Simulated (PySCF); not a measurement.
Gas-phase reaction: 2 SnH₃Cl + SnCl₄ → 3 SnHCl + 3 HCl

Energies from PySCF, thermal terms from the rigid-rotor harmonic-oscillator model, ideal gas at 1 bar. † marks an energy on the PBE0/def2-TZVP geometry and frequencies. All species are closed-shell singlets. B3LYP is the form with VWN-RPA correlation. Sn: scalar-relativistic def2 core potential, no spin-orbit coupling. SnH₃Cl, SnHCl: computed as isolated molecules; such fragments, hydroxides, amides, oligomers or adducts are transient or little studied in the gas.

B3LYP/def2-TZVP† gives ΔH°(298 K) = 229 kJ.

Problem. What do PBE/def2-TZVP†, LDA/def2-TZVP†, r2SCAN/def2-TZVP† give?

Solution. PBE/def2-TZVP†: 260 kJ; LDA/def2-TZVP†: 357 kJ; r2SCAN/def2-TZVP†: 328 kJ. For scale, ΔH°(298 K) is 229 kJ at this level, 321 kJ at ωB97M-V/def2-TZVP†, and runs from -70 to 357 kJ over the 18 levels computed.
